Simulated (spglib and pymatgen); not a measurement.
Total pair distribution g(r) of the ideal crystal, all pairs weighted alike, broadened by a Gaussian of σ = 0.08 Å:

```
r (Å) | g(r)
      2.0 |  0.00
      2.1 | # 0.11
      2.2 | ########### 1.35
      2.3 | ########################### 3.38
      2.4 | ############## 1.78
      2.5 | ## 0.20
      2.6 | # 0.07
      2.7 | ######## 1.01
      2.8 | ############################ 3.48
      2.9 | ############################## 3.77
      3.0 | ################### 2.34
      3.1 | ######## 1.03
      3.2 | ###### 0.70
      3.3 | ### 0.35
      3.4 |  0.06
      3.5 | # 0.14
      3.6 | ###### 0.78
      3.7 | ######### 1.18
      3.8 | #### 0.55
      3.9 | ##### 0.59
      4.0 | ############# 1.63
      4.1 | ######## 1.04
      4.2 | # 0.14
      4.3 |  0.00
      4.4 |  0.02
      4.5 | ### 0.37
      4.6 | ############ 1.51
      4.7 | ############# 1.60
      4.8 | ############### 1.83
      4.9 | ##################### 2.63
      5.0 | ############## 1.79
      5.1 | ########### 1.40
      5.2 | ####### 0.90
      5.3 | # 0.18
      5.4 |  0.04
      5.5 | ### 0.35
      5.6 | ######## 1.03
      5.7 | ######## 1.07
      5.8 | ### 0.34
      5.9 |  0.03
      6.0 | # 0.12
```

Q: Pick the candidate that matches the pair distribution.
A) HoFeSi, P4/nmm, origin choice 1 (No. 129), a = b = 4.0243 Å, c = 6.3630 Å, α = β = γ = 90.00°
B) Ho2SiGe, Amm2 (No. 38), a = 3.8637 Å, b = 4.2451 Å, c = 10.5422 Å, α = β = γ = 90.00°
C) La(FeSi)2, I4/mmm (No. 139), a = b = 4.0392 Å, c = 9.9402 Å, α = β = γ = 90.00°
D) HoZnSi, P-6m2 (No. 187), a = b = 4.0651 Å, c = 4.0245 Å, α = β = 90.00°, γ = 120.00°

A: A, HoFeSi, P4/nmm, origin choice 1 (No. 129), a = b = 4.0243 Å, c = 6.3630 Å, α = β = γ = 90.00°

Other candidates: Ho2SiGe, DFT-relaxed, Materials Project mp-1223968; HoZnSi, DFT-relaxed, Materials Project mp-1223786; La(FeSi)2, DFT-relaxed, Materials Project mp-4088.

Structure: Materials Project mp-1018725, relaxed with DFT. By spglib and pymatgen, symprec 0.01 Å.
